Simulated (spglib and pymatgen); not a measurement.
```cif
data_Bi2CoHo6
_chemical_formula_sum 'Ho6 Co1 Bi2'
_space_group_name_H-M_alt 'P-62m'
_space_group_IT_number 189
_space_group_name_Hall 'P -6 -2'
_cell_length_a 8.36219
_cell_length_b 8.36219
_cell_length_c 4.07609
_cell_angle_alpha 90.000
_cell_angle_beta 90.000
_cell_angle_gamma 120.000
loop_
_atom_site_label
_atom_site_type_symbol
_atom_site_symmetry_multiplicity
_atom_site_Wyckoff_symbol
_atom_site_fract_x
_atom_site_fract_y
_atom_site_fract_z
_atom_site_occupancy
Ho1 Ho 3 f 0.00000 0.23078 0.00000 1
Ho2 Ho 3 g 0.39317 0.39317 0.50000 1
Co1 Co 1 b 0.00000 0.00000 0.50000 1
Bi1 Bi 2 c 0.33333 0.66667 0.00000 1
```

Task: Which lines does a powder of this crystal give with neutron radiation (λ = 1.5401 Å)?

Result: Simulated powder pattern, neutron, λ = 1.5401 Å (kinematic, ideal powder, no thermal factors, coherent scattering alone; the 30 strongest lines at most, above 1 %, up to 2θ = 90°):

| 2θ (°) | d (Å) | I/Imax (%) | hkl |
|---|---|---|---|
| 30.60 | 2.919 | 100 | (1 1 -2 1) |
| 32.68 | 2.737 | 66 | (2 1 -3 0) |
| 33.05 | 2.707 | 57 | (2 0 -2 1) |
| 37.20 | 2.414 | 34 | (3 0 -3 0) |
| 39.62 | 2.272 | 39 | (2 1 -3 1) |
| 43.23 | 2.091 | 8.5 | (2 2 -4 0) |
| 44.40 | 2.038 | 28 | (0002) |
| 45.09 | 2.009 | 9.0 | (3 1 -4 0) |
| 50.61 | 1.802 | 24 | (3 1 -4 1) |
| 56.21 | 1.635 | 51 | (2 1 -3 2) |
| 58.32 | 1.580 | 17 | (4 1 -5 0) |
| 59.27 | 1.557 | 31 | (3 0 -3 2) |
| 60.07 | 1.539 | 46 | (3 2 -5 1) |
| 63.02 | 1.473 | 45 | (4 1 -5 1) |
| 63.70 | 1.459 | 9.0 | (2 2 -4 2) |
| 64.24 | 1.448 | 12 | (5 0 -5 0) |
| 65.13 | 1.431 | 10.0 | (3 1 -4 2) |
| 67.08 | 1.394 | 8.7 | (3 3 -6 0) |
| 68.48 | 1.369 | 12 | (4 2 -6 0) |
| 72.82 | 1.297 | 23 | (4 2 -6 1) |
| 73.16 | 1.292 | 24 | (1 1 -2 3) |
| 74.51 | 1.272 | 15 | (2 0 -2 3) |
| 76.14 | 1.249 | 24 | (4 1 -5 2) |
| 78.51 | 1.217 | 14 | (2 1 -3 3) |
| 81.42 | 1.181 | 18 | (5 0 -5 2) |
| 83.22 | 1.160 | 9.4 | (5 2 -7 0) |
| 84.04 | 1.150 | 13 | (3 3 -6 2) |
| 85.34 | 1.136 | 19 | (4 2 -6 2) |
| 86.35 | 1.125 | 12 | (3 1 -4 3) |
| 88.42 | 1.104 | 11 | (6 1 -7 0) |

Coordinates from mp-30922 of the Materials Project (computed, not measured). Analysis: spglib and pymatgen, 0.01 Å.
